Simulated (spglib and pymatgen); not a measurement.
```cif
data_Re6Tc2
_chemical_formula_sum 'Tc2 Re6'
_space_group_name_H-M_alt 'P 1'
_space_group_IT_number 1
_cell_length_a 5.51397
_cell_length_b 5.51397
_cell_length_c 4.45877
_cell_angle_alpha 90.000
_cell_angle_beta 90.000
_cell_angle_gamma 120.000
loop_
_space_group_symop_operation_xyz
  'x, y, z'
loop_
_atom_site_label
_atom_site_type_symbol
_atom_site_fract_x
_atom_site_fract_y
_atom_site_fract_z
_atom_site_occupancy
Tc1 Tc 0.33333 0.66667 0.75000 1
Tc2 Tc 0.66667 0.33333 0.25000 1
Re1 Re 0.16651 0.33303 0.25000 1
Re2 Re 0.83349 0.66697 0.75000 1
Re3 Re 0.83349 0.16651 0.75000 1
Re4 Re 0.16651 0.83349 0.25000 1
Re5 Re 0.66697 0.83349 0.25000 1
Re6 Re 0.33303 0.16651 0.75000 1
```

Question: Find the space group, the conventional cell and the occupied Wyckoff positions.

Answer: Hexagonal, point group 6/mmm, Pearson symbol hP8; the primitive cell holds 8 atoms. Sites, in one of the equivalent choices of origin:

Space group P6₃/mmc (No. 194); a = b = 5.5140 Å, c = 4.4588 Å, α = β = 90.00°, γ = 120.00°

| atom | site | symmetry | x | y | z |
|---|---|---|---|---|---|
| Tc | 2d | -6m2 | 0.6667 | 0.3333 | 0.2500 |
| Re | 6h | mm2 | 0.1665 | 0.3330 | 0.2500 |

Structure: Materials Project mp-974411, relaxed with DFT. By spglib and pymatgen, symprec 0.01 Å.
